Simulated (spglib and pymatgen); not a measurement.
# EuZnIn3: a form to analyse

```cif
data_Eu2In6Zn2
_chemical_formula_sum 'Eu2 Zn2 In6'
_space_group_name_H-M_alt 'I4mm'
_space_group_IT_number 107
_space_group_name_Hall 'I 4 -2'
_cell_length_a 4.71445
_cell_length_b 4.71445
_cell_length_c 11.81572
_cell_angle_alpha 90.000
_cell_angle_beta 90.000
_cell_angle_gamma 90.000
loop_
_atom_site_label
_atom_site_type_symbol
_atom_site_symmetry_multiplicity
_atom_site_Wyckoff_symbol
_atom_site_fract_x
_atom_site_fract_y
_atom_site_fract_z
_atom_site_occupancy
Eu1 Eu 2 a 0.00000 0.00000 0.99650 1
Zn1 Zn 2 a 0.00000 0.00000 0.38319 1
In1 In 4 b 0.00000 0.50000 0.25896 1
In2 In 2 a 0.00000 0.00000 0.60239 1
```

Problem. List the strongest reflections for Mo Kα radiation (λ = 0.71073 Å).

Solution. Simulated powder pattern, Mo Kα, λ = 0.71073 Å (kinematic, ideal powder, no thermal factors, no anomalous dispersion; the 30 strongest lines at most, above 1 %, up to 2θ = 45°):

| 2θ (°) | I/Imax (%) | hkl |
|---|---|---|
| 12.24 | 4.3 | (110) |
| 13.50 | 36 | (103) |
| 13.82 | 7.4 | (004) |
| 14.06 | 100 | (112) |
| 17.34 | 52 | (200) |
| 18.50 | 16 | (114) |
| 19.37 | 26 | (105) |
| 22.04 | 19 | (213) |
| 22.24 | 8.4 | (204) |
| 24.20 | 8.9 | (116) |
| 24.62 | 19 | (220) |
| 26.11 | 22 | (215) |
| 27.20 | 3.6 | (206) |
| 27.84 | 4.6 | (008) |
| 28.18 | 4.7 | (303) |
| 28.34 | 4.1 | (224) |
| 28.46 | 28 | (312) |
| 30.97 | 6.5 | (314) |
| 31.52 | 6.1 | (305) |
| 32.99 | 11 | (208) |
| 33.28 | 5.5 | (323) |
| 34.79 | 5.7 | (316) |
| 35.10 | 6.3 | (400) |
| 36.19 | 7.6 | (325) |
| 37.22 | 7.8 | (1 1 10) |
| 37.50 | 6.9 | (228) |
| 37.76 | 3.6 | (413) |
| 37.98 | 5.4 | (332) |
| 39.40 | 8.4 | (420) |
| 40.40 | 5.2 | (415) |

The structure is the DFT-relaxed one (GGA, GGA+U or r2SCAN) of Materials Project entry mp-1225768. By spglib and pymatgen, symprec 0.01 Å.
